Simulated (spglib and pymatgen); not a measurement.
MnCu4Sn: cubic, a = 6.9935 Å, b = 6.9935 Å, c = 6.9935 Å, α = 90.00°, β = 90.00°, γ = 90.00°.

**Question.** Give the spacings of the planes (232) and (210) and the angle between them.

**Answer.** d(232) = 1.696 Å, d(210) = 3.128 Å, angle between normals 40.6°; both lie in the zone [-1 2 -2].

**Question.** Compute d for (-1 1 1) and (2 2 -1) and their interplanar angle.

**Answer.** d(-1 1 1) = 4.038 Å, d(2 2 -1) = 2.331 Å, angle between normals 101.1°; both lie in the zone [-3 1 -4].

**Question.** Give the spacings of the planes (210) and (323) and the angle between them.

**Answer.** d(210) = 3.128 Å, d(323) = 1.491 Å, angle between normals 40.3°; both lie in the zone [3 -6 1].

Structure: Materials Project mp-1072398, relaxed with DFT. (spglib and pymatgen; tolerance 0.01 Å.)
